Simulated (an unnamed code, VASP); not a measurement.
## Cross-check of BTe between VASP and the unnamed code

One calculation is typed for both programs; each brings its own data sets. How far apart do they land? The cell is generated by rule, not measured, and may not be a known phase. The cell is taken from a series of runs on this material, whose earlier steps may have relaxed, scaled, displaced or heated it; both programs get it as it stands.

Calculated with the unnamed code; plane waves, with VASP 6.6.1 beside it; PBE with D3(BJ) and PBE.

**1. The structure**

It takes space group Pm-3m (No. 221, cubic). The conventional cell has a = 3.195 Å, b = 3.195 Å, c = 3.195 Å, α = 90.00°, β = 90.00°, γ = 90.00°. Nearest to B lie 8 Te at 2.77 Å. Nearest to Te lie 8 B at 2.77 Å. Farther neighbours and most contacts between anions are not listed.

Coordinates:

```cif
data_structure
_symmetry_space_group_name_H-M 'Pm-3m'
_symmetry_Int_Tables_number 221
_cell_length_a 3.1951
_cell_length_b 3.1951
_cell_length_c 3.1951
_cell_angle_alpha 90.000
_cell_angle_beta 90.000
_cell_angle_gamma 90.000
_cell_volume 32.62
loop_
_atom_site_label
_atom_site_type_symbol
_atom_site_symmetry_multiplicity
_atom_site_Wyckoff_symbol
_atom_site_fract_x
_atom_site_fract_y
_atom_site_fract_z
_atom_site_occupancy
B1 B 1 a 0.00000 0.00000 0.00000 1
Te1 Te 1 b 0.50000 0.50000 0.50000 1
```

**2. VASP: zone-centre phonons, PBE with D3(BJ)**

Second derivatives magnify differences that forces hide, and they need a tight electronic threshold.

Lines of VASP's logs that name or quote its potential files are left out.

Contents of INCAR:

```
SYSTEM = BTe
PREC = Accurate
ENCUT = 500
EDIFF = 1E-08
NELM = 120
ISMEAR = 1
SIGMA = 0.2
LREAL = .FALSE.
ALGO = Normal
GGA = PE
IVDW = 12
NBANDS = 10
LORBIT = 11
LWAVE = .FALSE.
LCHARG = .FALSE.
ISIF = 2
IBRION = 6
NFREE = 2
POTIM = 0.015
NSW = 1
LASPH = .TRUE.
GGA_COMPAT = .FALSE.
KPAR = 2
```

Contents of POSCAR:

```
BTe
1.0
    3.1951080315      0.0000000000      0.0000000000
    0.0000000000      3.1951080315      0.0000000000
    0.0000000000      0.0000000000      3.1951080315
B Te
1 1
Direct
    0.0000000000      0.0000000000      0.0000000000
    0.5000000000      0.5000000000      0.5000000000
```

Contents of KPOINTS:

```
Automatic mesh
0
Gamma
16 16 16
0 0 0
```

The projector-augmented-wave data sets are B and Te (PBE family, release 64).

Run with:

```
$ mpirun -np 2 vasp_std
```

Numbers of over 12 decimals in the logs are rounded to 6 here.

The log of the run:

```text
[banner, memory and clock lines left out]
running    2 mpi-ranks, on    1 nodes
 distrk:  each k-point on    1 cores,    2 groups
 distr:  one band on    1 cores,    1 groups

 POSCAR found type information on POSCAR B Te
 POSCAR found :  2 types and       2 ions
 LDA part: xc-table for (Slater+PW92), standard interpolation
 POSCAR, INCAR and KPOINTS ok, starting setup
 FFT: planning ... GRIDC
 FFT: planning ... GRID_SOFT
 FFT: planning ... GRID
 WAVECAR not read
 entering main loop
       N       E                     dE             d eps       ncg     rms          rms(c)
DAV:   1     0.188243057930E+02    0.18824E+02   -0.36973E+03  3300   0.715E+02
DAV:   2    -0.595351813765E+01   -0.24778E+02   -0.24032E+02  4920   0.103E+02
DAV:   3    -0.668270687193E+01   -0.72919E+00   -0.72185E+00  3854   0.185E+01
DAV:   4    -0.668708005272E+01   -0.43732E-02   -0.43727E-02  3800   0.171E+00
DAV:   5    -0.668711889020E+01   -0.38837E-04   -0.38836E-04  3740   0.161E-01    0.110E+01
DAV:   6    -0.644065332655E+01    0.24647E+00   -0.12582E+00  3594   0.423E+00    0.706E+00
DAV:   7    -0.644246617322E+01   -0.18128E-02   -0.58136E-02  3700   0.153E+00    0.407E+00
DAV:   8    -0.644213715141E+01    0.32902E-03   -0.47331E-03  3604   0.451E-01    0.621E-01
DAV:   9    -0.644190812330E+01    0.22903E-03   -0.10096E-03  3722   0.158E-01    0.195E-01
DAV:  10    -0.644190378395E+01    0.43394E-05   -0.28437E-05  3602   0.387E-02    0.222E-02
DAV:  11    -0.644190265721E+01    0.11267E-05   -0.28615E-06  3728   0.854E-03    0.667E-03
DAV:  12    -0.644190233868E+01    0.31853E-06   -0.11425E-07  3648   0.253E-03    0.356E-03
DAV:  13    -0.644190242169E+01   -0.83006E-07   -0.41642E-09  2218   0.541E-04    0.294E-04
DAV:  14    -0.644190243446E+01   -0.12778E-07   -0.42094E-10  2090   0.171E-04    0.160E-04
DAV:  15    -0.644190242826E+01    0.62034E-08   -0.55682E-11  2054   0.603E-05
   1 F= -.72519712E+01 E0= -.72513544E+01  d E =-.185037E-02
[...]
2 F= -.72520747E+01 E0= -.72514569E+01  d E =-.185348E-02
[...]
3 F= -.72520747E+01 E0= -.72514569E+01  d E =-.185348E-02
[...]
4 F= -.72520743E+01 E0= -.72514564E+01  d E =-.185348E-02
 Finite differences progress:
  Degree of freedom:   2/  2
  Displacement:        1/  2
  Total:               3/  4
 bond charge predicted
       N       E                     dE             d eps       ncg     rms          rms(c)
DAV:   1    -0.644130044257E+01    0.71752E-03   -0.23443E-01  8160   0.274E+00    0.116E-01
DAV:   2    -0.644200277854E+01   -0.70234E-03   -0.71507E-03  8982   0.588E-01    0.521E-02
DAV:   3    -0.644201488950E+01   -0.12111E-04   -0.40421E-05  9444   0.553E-02    0.360E-02
DAV:   4    -0.644201800020E+01   -0.31107E-05   -0.32623E-06  9120   0.142E-02    0.321E-03
DAV:   5    -0.644201796031E+01    0.39886E-07   -0.10482E-07  8974   0.216E-03    0.264E-03
DAV:   6    -0.644201797200E+01   -0.11687E-07   -0.20774E-08  6294   0.893E-04    0.313E-04
DAV:   7    -0.644201797212E+01   -0.12517E-09   -0.18498E-09  5048   0.292E-04
   5 F= -.72520743E+01 E0= -.72514564E+01  d E =-.185348E-02
 Finite differences progress:
  Degree of freedom:   2/  2
  Displacement:        2/  2
  Total:               4/  4
```

OUTCAR, selected parts (step 2):

```text
ion  position               nearest neighbor table
   1  0.000  0.000  0.000-   2 2.77   2 2.77   2 2.77   2 2.77   2 2.77   2 2.77   2 2.77   2 2.77

  LATTYP: Found a simple cubic cell.
 ALAT       =     3.1951080315

 Subroutine GETGRP returns: Found 48 space group operations
 (whereof 48 operations were pure point group operations)

The static configuration has the point symmetry O_h .

 Found    165 irreducible k-points:

   k-points           NKPTS =    165   k-points in BZ     NKDIM =    165   number of bands    NBANDS=     10

   dimension x,y,z NGX =    24 NGY =   24 NGZ =   24
   dimension x,y,z NGXF=    48 NGYF=   48 NGZF=   48

   ENCUT  =  500.0 eV  36.75 Ry    6.06 a.u.   5.83  5.83  5.83*2*pi/ulx,y,z

   NELECT =       9.0000    total number of electrons

 k-points in reciprocal lattice and weights: Automatic mesh
   0.00000000  0.00000000  0.00000000       0.000
   0.06250000  0.00000000  0.00000000       0.001
   0.12500000  0.00000000  0.00000000       0.001
   0.18750000  0.00000000  0.00000000       0.001
   0.25000000  0.00000000  0.00000000       0.001
   0.31250000  0.00000000  0.00000000       0.001
   0.37500000  0.00000000  0.00000000       0.001
   0.43750000  0.00000000  0.00000000       0.001
   0.50000000  0.00000000  0.00000000       0.001
[...]
0.50000000  0.50000000  0.43750000       0.001
   0.50000000  0.50000000  0.50000000       0.000

 Edisp (eV)   -0.81006

 average (electrostatic) potential at core
       1 -24.7789       2 -86.3008

 E-fermi :   9.2718

 k-point     1 :       0.0000    0.0000    0.0000
  band No.  band energies     occupation
      1      -6.1386      2.00000
      2       7.1388      2.00000
      3       7.4719      2.00000
      4       7.4719      2.00000
      5       7.4743      2.00000
      6      13.5291      0.00000
      7      13.5326      0.00000
      8      16.2911      0.00000
      9      16.2911      0.00000
     10      16.2950      0.00000

 k-point     2 :       0.0625    0.0000    0.0000
  band No.  band energies     occupation
      1      -6.0864      2.00000
      2       6.2907      2.00000
      3       7.5289      2.00000
      4       7.5289      2.00000
      5       8.0441      2.00000
      6      13.5814      0.00000
      7      13.8957      0.00000
      8      16.1545      0.00000
      9      16.1545      0.00000
     10      16.1731      0.00000

 k-point     3 :       0.1250    0.0000    0.0000
  band No.  band energies     occupation
      1      -5.9308      2.00000
      2       5.1142      2.00000
      3       7.6991      2.00000
      4       7.6991      2.00000
      5       8.5248      2.00000
      6      13.7276      0.00000
      7      14.7101      0.00000
      8      15.7570      0.00000
      9      15.7570      0.00000
     10      15.9884      0.00000

 Edisp (eV)   -0.81006

  Total      -0.02276    -0.02187    -0.02187     0.00000     0.00000    -0.00000
  in kB      -1.11813    -1.07437    -1.07437     0.00000     0.00000    -0.00000
  external pressure =       -1.09 kB  Pullay stress =        0.00 kB

  energy-cutoff  :      500.00
  volume of cell :       32.62
      direct lattice vectors                 reciprocal lattice vectors
     3.195108031  0.000000000  0.000000000     0.312978463  0.000000000  0.000000000
     0.000000000  3.195108031  0.000000000     0.000000000  0.312978463  0.000000000
     0.000000000  0.000000000  3.195108031     0.000000000  0.000000000  0.312978463

 POSITION                                       TOTAL-FORCE (eV/Angst)
 -----------------------------------------------------------------------------------
      0.00000      0.00000      0.00000         0.013776      0.000000     -0.000000
      1.58255      1.59755      1.59755        -0.013776     -0.000000      0.000000
 -----------------------------------------------------------------------------------
    total drift:                                0.000026     -0.000000      0.000000

  FREE ENERGIE OF THE ION-ELECTRON SYSTEM (eV)
  ---------------------------------------------------
  free  energy   TOTEN  =        -7.2520742632 eV

  energy  without entropy=       -7.2502207827  energy(sigma->0) =       -7.25145644

 Eigenvectors and eigenvalues of the dynamical matrix
 ----------------------------------------------------

   1 f  =    0.000792 THz     0.004977 2PiTHz    0.026422 cm-1     0.003276 meV
             X         Y         Z           dx          dy          dz
      0.000000  0.000000  0.000000    -0.145529   -0.109554   -0.211750
      1.597554  1.597554  1.597554    -0.500277   -0.376608   -0.727922

   2 f  =    0.000792 THz     0.004977 2PiTHz    0.026422 cm-1     0.003276 meV
             X         Y         Z           dx          dy          dz
      0.000000  0.000000  0.000000     0.023350    0.240340   -0.140393
      1.597554  1.597554  1.597554     0.080268    0.826205   -0.482622

   3 f  =    0.000792 THz     0.004977 2PiTHz    0.026422 cm-1     0.003276 meV
             X         Y         Z           dx          dy          dz
      0.000000  0.000000  0.000000     0.237265   -0.090848   -0.116062
      1.597554  1.597554  1.597554     0.815636   -0.312303   -0.398982

   4 f/i=    4.747469 THz    29.829225 2PiTHz  158.358507 cm-1    19.633944 meV
             X         Y         Z           dx          dy          dz
      0.000000  0.000000  0.000000     0.960199    0.000000   -0.000000
      1.597554  1.597554  1.597554    -0.279318    0.000000    0.000000

   5 f/i=    4.747469 THz    29.829225 2PiTHz  158.358507 cm-1    19.633944 meV
             X         Y         Z           dx          dy          dz
      0.000000  0.000000  0.000000    -0.000000    0.000000   -0.960199
      1.597554  1.597554  1.597554    -0.000000    0.000000    0.279318

   6 f/i=    4.747469 THz    29.829225 2PiTHz  158.358507 cm-1    19.633944 meV
             X         Y         Z           dx          dy          dz
      0.000000  0.000000  0.000000     0.000000   -0.960199   -0.000000
      1.597554  1.597554  1.597554     0.000000    0.279318    0.000000

 ELASTIC MODULI CONTR FROM IONIC RELAXATION (kBar)
 Direction    XX          YY          ZZ          XY          YZ          ZX
 --------------------------------------------------------------------------------
 XX           0.0000      0.0000      0.0000      0.0000      0.0000      0.0000
 YY           0.0000      0.0000      0.0000      0.0000      0.0000      0.0000
 ZZ           0.0000      0.0000      0.0000      0.0000      0.0000      0.0000
 XY           0.0000      0.0000      0.0000      0.0000      0.0000      0.0000
 YZ           0.0000      0.0000      0.0000      0.0000      0.0000      0.0000
 ZX           0.0000      0.0000      0.0000      0.0000      0.0000      0.0000
 --------------------------------------------------------------------------------

 total charge
# of ion       s       p       d       tot
------------------------------------------
    1        0.812   0.672   0.000   1.484
    2        1.450   1.690   0.115   3.255
--------------------------------------------------
tot          2.262   2.363   0.115   4.740

[... 3 further parts left out ...]
```

This run has no spin polarisation. Its electron count is odd, so without a moment it is a metal by construction. The last energy, forces, stress and levels in OUTCAR belong to the last displaced cell, not to the cell of POSCAR.

Levels, forces or a CONTCAR printed for this step are those of its last displaced cell, not of the structure at rest.

(Part 1 of 2 ends here.)

[Lines on the potential files, build, host, timing and source positions are cut from VASP's logs without a mark.]

[Logs are printed without paths, hosts, clocks, repeated set-up lines and the standing remarks that a program may print on its own settings, such as how far it seeks lower states.]

[Hosts, paths, dates, database ids (printed as entryN), source tags and the programs' standing remarks are cut or masked in the printed files.]

[VASP runs that did not converge can be left out without a line of their own.]
